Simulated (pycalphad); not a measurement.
Source of the numbers: pycalphad with the COST 507 light-alloy database (1999); pressure 1 atm. These are 1990s assessments: newer ones move some temperatures and phases. Phase fractions are per mole of atoms.

Q: Compare equilibrium and Scheil-Gulliver solidification of Mn-81.4Ti (at.%).

A: Both start at the liquidus, 1423 °C. In full equilibrium the last liquid goes at 1280 °C (range 143 K), and at 1277 °C the alloy holds bcc. With no diffusion in the solid (Scheil-Gulliver, steps of 4 K) the liquid lasts to an invariant point at 1182 °C (range 241 K), where the last 0.14 of it freezes; the solid then holds bcc 0.95, BETA_TIMN 0.05.

| last step ahead of the change, T (°C) | liquid left there | liquid composition there (at.%) | solids forming below it |
|---|---|---|---|
| 1423 | 1.00 | 81.4 Ti | bcc |
| 1182 | 0.14 | 62.0 Ti | bcc + BETA_TIMN |
Solids once formed stay as they are in this model, so peritectic reactions do not proceed; the changes are located to one step.
